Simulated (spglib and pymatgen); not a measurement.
```cif
data_Cs8Mo4S16
_chemical_formula_sum 'Cs8 Mo4 S16'
_space_group_name_H-M_alt 'Pnma'
_space_group_IT_number 62
_space_group_name_Hall '-P 2ac 2n'
_cell_length_a 10.19213
_cell_length_b 7.30251
_cell_length_c 12.93399
_cell_angle_alpha 90.000
_cell_angle_beta 90.000
_cell_angle_gamma 90.000
loop_
_atom_site_label
_atom_site_type_symbol
_atom_site_symmetry_multiplicity
_atom_site_Wyckoff_symbol
_atom_site_fract_x
_atom_site_fract_y
_atom_site_fract_z
_atom_site_occupancy
Cs1 Cs 4 c 0.15555 0.25000 0.60153 1
Cs2 Cs 4 c 0.46545 0.25000 0.33054 1
Mo1 Mo 4 c 0.24716 0.25000 0.92128 1
S1 S 8 d 0.16643 0.50646 0.35096 1
S2 S 4 c 0.03455 0.25000 0.89517 1
S3 S 4 c 0.29111 0.25000 0.08684 1
```

Task: How many optical modes are there at Γ, of which symmetry, and which show in IR and Raman spectra?

Result: Point group mmm, 28 atoms in the primitive cell, 84 modes. Γ = 13Ag + 8B1g + 13B2g + 8B3g + 8Au + 13B1u + 8B2u + 13B3u. Acoustic: B1u + B2u + B3u. IR active: 12B1u + 7B2u + 12B3u. Raman active: 13Ag + 8B1g + 13B2g + 8B3g. Silent: 8Au. (Labels as in phonopy's character tables, standard setting.)

The structure is the DFT-relaxed one (GGA, GGA+U or r2SCAN) of Materials Project entry mp-560635. Analysis: spglib and pymatgen, 0.01 Å.
